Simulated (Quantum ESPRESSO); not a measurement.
**CsGdS2: parallel and opposed starts**

A self-consistent run ends on one state, which hangs on the start. Several orders of CsGdS2 are started in Quantum ESPRESSO and their energies compared.

Main program and level: Quantum ESPRESSO 7.5; PBE with U = 4.8 eV on Gd f (atomic projectors); plane waves with SSSP 1.3 efficiency PBE potentials, no spin-orbit coupling.

**1. The structure**

The structure is trigonal, space group R-3m (No. 166). Conventional cell: a = 4.117 Å, b = 4.117 Å, c = 24.041 Å, α = 90.00°, β = 90.00°, γ = 120.00°. Nearest to Cs lie 6 S at 3.38 Å. Nearest to Gd lie 6 S at 2.87 Å. Nearest to S lie 3 Gd at 2.87 Å and 3 Cs at 3.38 Å. Farther neighbours and most contacts between anions are not listed.

The cell comes from the Crystallography Open Database.

**2. Start 1: ferro +**

The signs are those of the starting moments on the seeded atoms, the atoms that are given a moment.

pw.in reads:

```
&CONTROL
  calculation = 'scf'
  prefix = 'pwscf'
  outdir = './tmp'
  pseudo_dir = './pseudo'
  disk_io = 'nowf'
  tprnfor = .true.
  tstress = .true.
/
&SYSTEM
  ibrav = 0
  nat = 4
  ntyp = 3
  ecutwfc = 50
  ecutrho = 400
  nbnd = 31
  occupations = 'smearing'
  smearing = 'fd'
  degauss = 0.00734986
  nspin = 2
  starting_magnetization(1) = 0
  starting_magnetization(2) = 0.3889
  starting_magnetization(3) = 0
/
&ELECTRONS
  conv_thr = 8d-09
  electron_maxstep = 150
  mixing_beta = 0.3
/
ATOMIC_SPECIES
Cs    132.9055 Cs_pbe_v1.uspp.F.UPF
Gd    157.2500 Gd.paw.z_18.atompaw.wentzcovitch.v1.2.upf
S      32.0600 s_pbe_v1.4.uspp.F.UPF
CELL_PARAMETERS angstrom
   2.0586200000    1.1885448112    8.0136000000
  -2.0586200000    1.1885448112    8.0136000000
   0.0000000000   -2.3770896223    8.0136000000
ATOMIC_POSITIONS crystal
Cs      0.0000000000    0.0000000000    0.0000000000
Gd      0.5000000000    0.5000000000    0.5000000000
S       0.2336000000    0.2336000000    0.2336000000
S       0.7664000000    0.7664000000    0.7664000000
K_POINTS automatic
6 6 6 0 0 0
HUBBARD {atomic}
U Gd-4f 4.8000
```

Launch:

```bash
> OMP_NUM_THREADS=1 mpirun -n 4 pw.x -nk 4 -in pw.in > pw.out
```

The log of the run:

```text
Program PWSCF v.7.5 starts

     file Gd.paw.z_18.atompaw.wentzcovitch.v1.2.upf: wavefunction(s)  6S 0P 5D 0D 4F 0F renormalized
     Message from routine setup:
     using ibrav=0 with symmetry is DISCOURAGED, use correct ibrav instead

     K-points division:     npool     =       4
     Subspace diagonalization in iterative solution of the eigenvalue problem:

     G-vector sticks info
     --------------------
     sticks:   dense  smooth     PW     G-vecs:    dense   smooth      PW
     Sum        3793    1905    579               107269    38049    6487

     Using Slab Decomposition

     bravais-lattice index     =            0
     lattice parameter (alat)  =      15.7957  a.u.
     unit-cell volume          =     793.9027 (a.u.)^3
     number of atoms/cell      =            4
     number of atomic types    =            3
     number of electrons       =        39.00
     number of Kohn-Sham states=           31
     kinetic-energy cutoff     =      50.0000  Ry
     charge density cutoff     =     400.0000  Ry
     scf convergence threshold =      8.0E-09
     mixing beta               =       0.3000
     number of iterations used =            8  plain     mixing
     Exchange-correlation=  SLA  PW   PBX  PBC
                           (   1   4   3   4   0   0   0)
     Hubbard projectors: atomic
     Hubbard parameters of DFT+U (Dudarev formulation) in eV:
     U(Gd-4f) =  4.8000

     Internal variables: lda_plus_u =T, lda_plus_u_kind = 0

     Internal variables: orbital_resolved =F, hub_pot_fix =F, apply_U = F

     celldm(1)=  15.795707  celldm(2)=   0.000000  celldm(3)=   0.000000
     celldm(4)=   0.000000  celldm(5)=   0.000000  celldm(6)=   0.000000

     crystal axes: (cart. coord. in units of alat)
               a(1) = (   0.246284   0.142192   0.958710 )
               a(2) = (  -0.246284   0.142192   0.958710 )
               a(3) = (   0.000000  -0.284384   0.958710 )

     reciprocal axes: (cart. coord. in units 2 pi/alat)
               b(1) = (  2.030178  1.172124  0.347689 )
               b(2) = ( -2.030178  1.172124  0.347689 )
               b(3) = (  0.000000 -2.344247  0.347689 )

     PseudoPot. # 1 for Cs read from file:
     Cs_pbe_v1.uspp.F.UPF
     Pseudo is Ultrasoft + core correction, Zval =  9.0
     Generated by new atomic code, or converted to UPF format
     Using radial grid of  905 points,  6 beta functions with:
                l(1) =   0
                l(2) =   0
                l(3) =   1
                l(4) =   1
                l(5) =   2
                l(6) =   2
     Q(r) pseudized with  6 coefficients,  rinner =    1.500   1.500   1.500
                                                       1.500   1.500

     PseudoPot. # 2 for Gd read from file:
     Gd.paw.z_18.atompaw.wentzcovitch.v1.2.upf
     Pseudo is Projector augmented-wave + core cor, Zval = 18.0
     Generated using ATOMPAW code
     Shape of augmentation charge: BESSEL
     Using radial grid of 1110 points,  8 beta functions with:
                l(1) =   0
                l(2) =   0
                l(3) =   1
                l(4) =   1
                l(5) =   2
                l(6) =   2
                l(7) =   3
                l(8) =   3
     Q(r) pseudized with 0 coefficients

     PseudoPot. # 3 for S  read from file:
     s_pbe_v1.4.uspp.F.UPF
     Pseudo is Ultrasoft + core correction, Zval =  6.0
     Generated by new atomic code, or converted to UPF format
     Using radial grid of  907 points,  6 beta functions with:
                l(1) =   0
                l(2) =   0
                l(3) =   1
                l(4) =   1
                l(5) =   2
                l(6) =   2
     Q(r) pseudized with  8 coefficients,  rinner =    1.300   1.300   1.300
                                                       1.300   1.300

     atomic species   valence    mass     pseudopotential
     Cs                9.00   132.90550     Cs( 1.00)
     Gd               18.00   157.25000     Gd( 1.00)
     S                 6.00    32.06000     S ( 1.00)

     Starting magnetic structure
     atomic species   magnetization
     Cs              0.000
     Gd              0.389
     S               0.000

     12 Sym. Ops., with inversion, found

   Cartesian axes

     site n.     atom                  positions (alat units)
         1        Cs     tau(   1) = (   0.0000000   0.0000000   0.0000000  )
         2        Gd     tau(   2) = (   0.0000000   0.0000000   1.4380656  )
         3        S      tau(   3) = (  -0.0000000   0.0000000   0.6718643  )
         4        S      tau(   4) = (  -0.0000000   0.0000000   2.2042670  )

     number of k points=    32  Fermi-Dirac smearing, width (Ry)=  0.0073
                       cart. coord. in units 2pi/alat
        k(    1) = (   0.0000000   0.0000000   0.0000000), wk =   0.0046296
        k(    2) = (   0.0000000  -0.3907079   0.0579482), wk =   0.0277778
        k(    3) = (   0.0000000  -0.7814157   0.1158964), wk =   0.0277778
        k(    4) = (   0.0000000   1.1721236  -0.1738446), wk =   0.0138889
        k(    5) = (  -0.3383629  -0.1953539   0.1158964), wk =   0.0277778
        [... 27 further k-points ...]

     Dense  grid:   107269 G-vectors     FFT dimensions: ( 108, 108, 108)

     Smooth grid:    38049 G-vectors     FFT dimensions: (  72,  72,  72)

     Generating pointlists ...
     new r_m :   0.1666 (alat units)  2.6319 (a.u.) for type    1
     new r_m :   0.1417 (alat units)  2.2376 (a.u.) for type    2
     new r_m :   0.1417 (alat units)  2.2376 (a.u.) for type    3

     Initial potential from superposition of free atoms

     starting charge      38.9554, renormalised to      39.0000

     STARTING HUBBARD OCCUPATIONS:

     =================== HUBBARD OCCUPATIONS ===================
     ------------------------ ATOM    2 ------------------------
     Tr[ns(  2)] (up, down, total) =   7.00000  0.00000  7.00000
     Atomic magnetic moment for atom   2 =   7.00000
     [... lines left out ...]
     Number of occupied Hubbard levels =    7.0000

     Atomic wfc used for Hubbard projectors are NOT orthogonalized

     Starting wfcs are   53 randomized atomic wfcs
     Checking if some PAW data can be deallocated...

     Self-consistent Calculation

     iteration #  1     ecut=    50.00 Ry     beta= 0.30
     Davidson diagonalization with overlap
     ethr =  1.00E-02,  avg # of iterations =  3.9

     =================== HUBBARD OCCUPATIONS ===================
     ------------------------ ATOM    2 ------------------------
     Tr[ns(  2)] (up, down, total) =   7.00991  0.03671  7.04661
     Atomic magnetic moment for atom   2 =   6.97320
     [... lines left out ...]
     Number of occupied Hubbard levels =    7.0466

     total energy              =    -795.59322451 Ry
     estimated scf accuracy    <       0.56117819 Ry

     total magnetization       =     7.00 Bohr mag/cell
     absolute magnetization    =     7.41 Bohr mag/cell

     iteration #  2     ecut=    50.00 Ry     beta= 0.30
     Davidson diagonalization with overlap
     ethr =  1.44E-03,  avg # of iterations =  2.0

     total energy              =    -795.72118920 Ry
     estimated scf accuracy    <       0.15334762 Ry

     total magnetization       =     7.00 Bohr mag/cell
     absolute magnetization    =     7.46 Bohr mag/cell

     iteration #  3     ecut=    50.00 Ry     beta= 0.30
     Davidson diagonalization with overlap
     ethr =  3.93E-04,  avg # of iterations =  3.2

     total energy              =    -795.77048029 Ry
     estimated scf accuracy    <       0.05568794 Ry

     total magnetization       =     7.00 Bohr mag/cell
     absolute magnetization    =     7.40 Bohr mag/cell

     [... further iterations left out ...]

     iteration #  8     ecut=    50.00 Ry     beta= 0.30
     Davidson diagonalization with overlap
     ethr =  1.21E-08,  avg # of iterations =  5.9

     total energy              =    -795.78045189 Ry
     estimated scf accuracy    <       0.00000060 Ry

     total magnetization       =     7.00 Bohr mag/cell
     absolute magnetization    =     7.22 Bohr mag/cell

     iteration #  9     ecut=    50.00 Ry     beta= 0.30
     Davidson diagonalization with overlap
     ethr =  1.55E-09,  avg # of iterations =  5.6

     total energy              =    -795.78045275 Ry
     estimated scf accuracy    <       0.00000015 Ry

     total magnetization       =     7.00 Bohr mag/cell
     absolute magnetization    =     7.21 Bohr mag/cell

     iteration # 10     ecut=    50.00 Ry     beta= 0.30
     Davidson diagonalization with overlap
     ethr =  3.83E-10,  avg # of iterations =  4.4

     total energy              =    -795.78045302 Ry
     estimated scf accuracy    <       0.00000005 Ry

     total magnetization       =     7.00 Bohr mag/cell
     absolute magnetization    =     7.21 Bohr mag/cell

     iteration # 11     ecut=    50.00 Ry     beta= 0.30
     Davidson diagonalization with overlap
     ethr =  1.22E-10,  avg # of iterations =  3.2

     Magnetic moment per site  (integrated on atomic sphere of radius R)
     atom   1 (R=0.167)  charge=  7.2280  magn= -0.0026
     atom   2 (R=0.142)  charge= 15.1701  magn=  7.0000
     atom   3 (R=0.142)  charge=  5.2594  magn= -0.0435
     atom   4 (R=0.142)  charge=  5.2594  magn= -0.0435

     End of self-consistent calculation

     =================== HUBBARD OCCUPATIONS ===================
     ------------------------ ATOM    2 ------------------------
     Tr[ns(  2)] (up, down, total) =   7.01070  0.04715  7.05785
     Atomic magnetic moment for atom   2 =   6.96355
     [... lines left out ...]
     Number of occupied Hubbard levels =    7.0579

     [... lines left out ...]
     the Fermi energy is     7.7902 ev

!    total energy              =    -795.78045309 Ry
     estimated scf accuracy    <          2.3E-09 Ry
     smearing contrib. (-TS)   =      -0.00000114 Ry
     internal energy E=F+TS    =    -795.78045195 Ry

     The total energy is F=E-TS. E is the sum of the following terms:
     one-electron contribution =    -168.20196310 Ry
     hartree contribution      =     103.67925110 Ry
     xc contribution           =     -70.89396916 Ry
     ewald contribution        =    -194.82122983 Ry
     Hubbard energy            =       0.00634235 Ry
     one-center paw contrib.   =    -465.54888331 Ry

     total magnetization       =     7.00 Bohr mag/cell
     absolute magnetization    =     7.21 Bohr mag/cell

     convergence has been achieved in  11 iterations

     Forces acting on atoms (cartesian axes, Ry/au):

     atom    1 type  1   force =     0.00000000    0.00000000   -0.00000000
     atom    2 type  2   force =     0.00000000   -0.00000000    0.00000000
     atom    3 type  3   force =     0.00000000   -0.00000000   -0.03744135
     atom    4 type  3   force =    -0.00000000    0.00000000    0.03744135

     Total force =     0.052950     Total SCF correction =     0.000046

     Computing stress (Cartesian axis) and pressure

          total   stress  (Ry/bohr**3)                   (kbar)     P=        0.60
   0.00001674   0.00000000  -0.00000000            2.46        0.00       -0.00
   0.00000000   0.00001674  -0.00000000            0.00        2.46       -0.00
   0.00000000  -0.00000000  -0.00002122            0.00       -0.00       -3.12

=------------------------------------------------------------------------------=
   JOB DONE.
=------------------------------------------------------------------------------=
```

The job ended after 3.6 min (4 MPI ranks of Arm Neoverse V1, shared host; peak memory 2 GiB; 14 min of CPU time).

Spin moment in the atom's sphere by atom:

```tsv
atom	spin moment in the atom's sphere (μB)
Cs1	0.00
Gd2	7.00
S3	-0.04
S4	-0.04
```

Numbers from this step:

| Property | Result |
| --- | --- |
| smearing term TS | 1.55e-5 eV |
| pressure | 0.0601 GPa |
| magnetization | 7 μB |
| absolute magnetization | 7.211 μB |
| final state | ferromagnetic |

Spin density in the ac plane of the conventional cell at fractional y = 0.000, with atoms of Cs and Gd and S within 0.2 Å of it.

Values in units of 1e0 e/Å³, 24 rows by 14 columns, each cell a mean:
```
0.0 0.0 0.0 0.0 0.0 0.0 0.0 0.0 0.0 0.0 0.0 0.0 0.0 0.0
0.0 0.0 0.0 0.0 0.0 0.0 0.0 0.0 0.0 0.0 0.0 0.0 0.0 0.0
0.0 0.0 0.0 0.0 0.0 0.0 0.0 0.0 0.0 0.0 0.0 0.0 0.0 0.0
0.0 0.0 0.0 0.0 0.0 0.0 0.0 0.0 0.0 0.0 0.0 0.0 0.0 0.0
0.0 0.0 0.0 0.0 0.0 0.0 0.0 0.0 0.0 0.0 0.0 0.0 0.0 0.0
0.0 0.0 0.0 0.0 0.0 0.0 0.0 0.0 0.0 0.0 0.0 0.0 0.0 0.0
0.0 0.0 0.0 0.0 0.0 0.0 0.0 0.0 0.0 0.0 0.0 0.0 0.0 0.0
0.0 0.0 0.0 0.0 0.0 0.0 0.0 0.0 0.0 0.0 0.0 0.0 0.0 0.0
0.0 0.0 0.0 0.0 0.0 0.0 0.0 0.0 0.0 0.0 0.0 0.0 0.0 0.0
0.0 0.0 0.0 0.0 0.0 0.0 0.0 0.0 0.0 0.0 0.0 0.0 0.0 0.0
0.0 0.0 0.0 0.0 0.0 0.0 0.0 0.0 0.0 0.0 0.0 0.0 0.0 0.0
5.5 3.4 1.0 0.1 0.0 0.0 0.0 0.0 0.0 0.0 0.0 0.3 1.9 4.6
3.8 2.3 0.6 0.1 0.0 0.0 0.0 0.0 0.0 0.0 0.0 0.2 1.3 3.1
0.0 0.0 0.0 0.0 0.0 0.0 0.0 0.0 0.0 0.0 0.0 0.0 0.0 0.0
0.0 0.0 0.0 0.0 0.0 0.0 0.0 0.0 0.0 0.0 0.0 0.0 0.0 0.0
0.0 0.0 0.0 0.0 0.0 0.0 0.0 0.0 0.0 0.0 0.0 0.0 0.0 0.0
0.0 0.0 0.0 0.0 0.0 0.0 0.0 0.0 0.0 0.0 0.0 0.0 0.0 0.0
0.0 0.0 0.0 0.0 0.0 0.0 0.0 0.0 0.0 0.0 0.0 0.0 0.0 0.0
0.0 0.0 0.0 0.0 0.0 0.0 0.0 0.0 0.0 0.0 0.0 0.0 0.0 0.0
0.0 0.0 0.0 0.0 0.0 0.0 0.0 0.0 0.0 0.0 0.0 0.0 0.0 0.0
0.0 0.0 0.0 0.0 0.0 0.0 0.0 0.0 0.0 0.0 0.0 0.0 0.0 0.0
0.0 0.0 0.0 0.0 0.0 0.0 0.0 0.0 0.0 0.0 0.0 0.0 0.0 0.0
0.0 0.0 0.0 0.0 0.0 0.0 0.0 0.0 0.0 0.0 0.0 0.0 0.0 0.0
0.0 0.0 0.0 0.0 0.0 0.0 0.0 0.0 0.0 0.0 0.0 0.0 0.0 0.0
```
Columns run along a (4.1 Å), rows up along c (24.0 Å), edges of the conventional cell, whose origin can differ from the input's. Atoms in or near the plane, at fractional coordinates: Cs at (0.00, 0.00), Gd at (0.00, 0.50), S at (0.00, 0.23), S at (0.00, 0.77).

Valence density in the ac plane of the conventional cell at fractional y = 0.000, with atoms of Cs and Gd and S within 0.2 Å of it. It is the smooth field of the valence electrons, not physical close to the nuclei.

Ten steps, logarithmic in the rise over the least value, from '_' (0.01 × 1e0 e/Å³) to '@' (7.86 × 1e0 e/Å³), each cell a mean:
```
++++++==::..______..--==++++
::..........::::..........::
______..::::------::....____
____......::::--::::....____
====--::::::::::::::::--====
++++++==--....__..::--++++++
====--::....____....::--====
______....::----::::....____
________..::::--::::..______
________....::::::....______
::::....::::::--::::::..::::
@@@@##==::........::--**%%@@
@@%%**==::........::--++##@@
........::::::--::::........
________......::....________
______....::----::::..______
..........::::::::::........
======--::..______..::--====
++++++==--....__..::--++++++
------::::::::::::::::::----
______....::::--::::....____
______..::::------::....____
--::::..................::--
++++++==--..______::--++++++
```
Columns run along a (4.1 Å), rows up along c (24.0 Å), edges of the conventional cell, whose origin can differ from the input's. Atoms in or near the plane, at fractional coordinates: Cs at (0.00, 0.00), Gd at (0.00, 0.50), S at (0.00, 0.23), S at (0.00, 0.77).

(Part 1 of 2 ends here.)

[Logs and program files are shortened in this print: banners, set-up blocks, solver, clock and traceback lines can be left out without a mark of their own.]

[Logs are printed without paths, hosts, clocks, repeated set-up lines and the standing remarks that a program may print on its own settings, such as how far it seeks lower states.]

[Hosts, paths, dates, database ids (printed as entryN), source tags and the programs' standing remarks are cut or masked in the printed files.]

[Where a cell is said to come from a database of computed structures, the database is the Materials Project.]
